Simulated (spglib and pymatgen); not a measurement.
Space group C2/m (No. 12); a = 18.515 Å, b = 3.933 Å, c = 8.753 Å, α = γ = 90.00°, β = 103.67°

```tsv
atom	site	symmetry	x	y	z
Er	4i	m	0.0004	0.0000	0.8039
Er	4i	m	0.1335	0.5000	0.0675
I	4i	m	0.1679	0.0000	0.3465
I	4i	m	0.1746	0.0000	0.8247
I	2d	2/m	0.0000	0.5000	0.5000
```

Task: Expand the sites to the full conventional cell.

Result: 18 atoms, in fractional coordinates:

```csv
atom,x,y,z
Er,0.0004,0.0000,0.8039
Er,0.4996,0.5000,0.1961
Er,0.5004,0.5000,0.8039
Er,0.9996,0.0000,0.1961
Er,0.1335,0.5000,0.0675
Er,0.3665,0.0000,0.9325
Er,0.6335,0.0000,0.0675
Er,0.8665,0.5000,0.9325
I,0.1679,0.0000,0.3465
I,0.3321,0.5000,0.6535
I,0.6679,0.5000,0.3465
I,0.8321,0.0000,0.6535
I,0.1746,0.0000,0.8247
I,0.3254,0.5000,0.1753
I,0.6746,0.5000,0.8247
I,0.8254,0.0000,0.1753
I,0.0000,0.5000,0.5000
I,0.5000,0.0000,0.5000
```

Structure: Materials Project mp-541637, relaxed with DFT. Worked out with spglib and pymatgen to 0.01 Å.
